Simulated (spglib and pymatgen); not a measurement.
# Tb$_{2}$Si$_{5}$Rh$_{3}$ structure problem

The cell below is in an arbitrary setting: basis, origin, orientation and order of atoms are not standard.

```
CELL_PARAMETERS angstrom
     -2.86211    -5.89095    -4.99500
      5.54170    -5.89095     0.00000
     -2.67959     0.00000     4.99500
ATOMIC_POSITIONS crystal
  Rh 0.15270 0.57986 0.91615
  Rh 0.68916 0.31770 0.82911
  Rh 0.41030 0.03884 0.05025
  Rh 0.89054 0.11632 0.27749
  Rh 0.14814 0.57530 0.41159
  Rh 0.61168 0.83746 0.49863
  Si 0.93947 0.36663 0.20292
  Si 0.37454 0.80170 0.63799
  Si 0.92630 0.35346 0.68975
  Si 0.88479 0.63417 0.55891
  Si 0.09383 0.84321 0.26795
  Si 0.66208 0.08924 0.42553
  Si 0.63876 0.06592 0.90221
  Si 0.41605 0.52099 0.76883
  Si 0.20701 0.31195 0.05979
  Si 0.36137 0.78853 0.12482
  Tb 0.74934 0.71124 0.02412
  Tb 0.01676 0.97866 0.79154
  Tb 0.55150 0.44392 0.30362
  Tb 0.28408 0.17650 0.53620
```

Problem. Determine the space group and list the independent atoms.

Solution. Monoclinic, point group 2/m, Pearson symbol mS40; the primitive cell holds 20 atoms. Sites, in one of the equivalent choices of origin:

Space group C2/c (No. 15); a = 11.083 Å, b = 11.782 Å, c = 5.668 Å, α = 90.00°, β = 118.21°, γ = 90.00°

| atom | site | symmetry | x | y | z |
|---|---|---|---|---|---|
| Tb | 8f | 1 | 0.2674 | 0.1337 | 0.2613 |
| Si | 8f | 1 | 0.1611 | 0.1045 | 0.6607 |
| Si | 4e | 2 | 0.0000 | 0.5117 | 0.2500 |
| Si | 4e | 2 | 0.0000 | 0.2241 | 0.7500 |
| Si | 4e | 2 | 0.0000 | 0.2109 | 0.2500 |
| Rh | 4e | 2 | 0.0000 | 0.0023 | 0.2500 |
| Rh | 8f | 1 | 0.1007 | 0.3606 | 0.1265 |

Structure: Materials Project mp-12879, relaxed with DFT. (spglib and pymatgen; tolerance 0.01 Å.)
